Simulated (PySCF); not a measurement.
Ligand exchange on a metal centre used in film growth or etching (Zr N(CH3)2-Br). All species are isolated molecules in the gas phase. One relaxed conformer stands for each flexible species; it need not be the lowest.

Computed with B3LYP-D3(BJ)/def2-TZVP // PBE-D3(BJ)/def2-SVP (PySCF 2.14.0). B3LYP has the VWN-RPA correlation part, as in Gaussian. 

```
species                                              charge on the central atom (Mulliken) (e)  HOMO (eV)
---------------------------------------------------  -----------------------------------------  ---------
1 of 4 N(CH3)2 replaced by Br ([Zr(N(CH3)2)3(Br)])                                        1.26      -6.29
2 of 4 N(CH3)2 replaced by Br ([Zr(N(CH3)2)2(Br)2])                                       1.26      -6.64
3 of 4 N(CH3)2 replaced by Br ([Zr(N(CH3)2)(Br)3])                                        1.26      -7.18
4 of 4 N(CH3)2 replaced by Br ([Zr(Br)4])                                                 1.25      -8.63
```
